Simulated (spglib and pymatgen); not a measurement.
Space group Pnma (No. 62); a = 9.181 Å, b = 4.147 Å, c = 11.289 Å, α = 90.00°, β = 90.00°, γ = 90.00°

```csv
atom,site,symmetry,x,y,z
Co,4c,.m.,0.0879,0.2500,0.4783
Bi,4c,.m.,0.0900,0.7500,0.3230
Bi,4c,.m.,0.3043,0.2500,0.1052
Bi,4c,.m.,0.3782,0.2500,0.4122
```

Task: How many optical modes are there at Γ, of which symmetry, and which show in IR and Raman spectra?

Result: Point group mmm, 16 atoms in the primitive cell, 48 modes. Γ = 8Ag + 4B1g + 8B2g + 4B3g + 4Au + 8B1u + 4B2u + 8B3u. Acoustic: B1u + B2u + B3u. IR active: 7B1u + 3B2u + 7B3u. Raman active: 8Ag + 4B1g + 8B2g + 4B3g. Silent: 4Au. (Labels as in phonopy's character tables, standard setting.)

Coordinates from mp-1105522 of the Materials Project (computed, not measured). By spglib and pymatgen, symprec 0.01 Å.
